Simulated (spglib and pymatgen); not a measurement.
Lu₆Zn₂₃ structure problem

An unreduced description of a crystal follows.

```
Lu6Zn23
1.0
    6.12258    -2.77708    -5.61907
    5.09124   -10.40564    -9.80399
   -5.05897     6.84916    -2.06591
Lu Zn
6 23
Direct
  0.36800   0.21997   0.01549
  0.77540   0.81257   0.01549
  0.77540   0.21997   0.42289
  0.18280   0.81257   0.42289
  0.36800   0.21997   0.42289
  0.18280   0.81257   0.01549
  0.27540   0.01627   0.71919
  0.45800   0.84562   0.38984
  0.09280   0.52822   0.38984
  0.77540   0.01627   0.71919
  0.77540   0.84562   0.38984
  0.77540   0.39388   0.35202
  0.77540   0.84562   0.70724
  0.26496   0.14910   0.59680
  0.77540   0.63866   0.59680
  0.45800   0.50432   0.04854
  0.26496   0.39388   0.84158
  0.77540   0.51627   0.21919
  0.27540   0.51627   0.71919
  0.77540   0.51627   0.71919
  0.27540   0.01627   0.21919
  0.77540   0.18692   0.04854
  0.27540   0.51627   0.21919
  0.09280   0.18692   0.04854
  0.77540   0.39388   0.84158
  0.28584   0.63866   0.59680
  0.77540   0.18692   0.73114
  0.28584   0.88344   0.84158
  0.77540   0.63866   0.08636
```

Problem. What is the symmetry of this crystal? Give space group, standard cell and sites.

Solution. Cubic, point group m-3m, Pearson symbol cF116; the primitive cell holds 29 atoms. Sites, in one of the equivalent choices of origin:

Space group Fm-3m (No. 225); a = 12.391 Å, b = 12.391 Å, c = 12.391 Å, α = 90.00°, β = 90.00°, γ = 90.00°

| atom | site | symmetry | x | y | z |
|---|---|---|---|---|---|
| Lu | 24e | 4m.m | 0.0000 | 0.0000 | 0.2963 |
| Zn | 4a | m-3m | 0.0000 | 0.0000 | 0.0000 |
| Zn | 24d | m.mm | 0.0000 | 0.2500 | 0.2500 |
| Zn | 32f | .3m | 0.1224 | 0.1224 | 0.1224 |
| Zn | 32f | .3m | 0.3294 | 0.3294 | 0.3294 |

Structure: Materials Project mp-1192910, relaxed with DFT. Worked out with spglib and pymatgen to 0.01 Å.
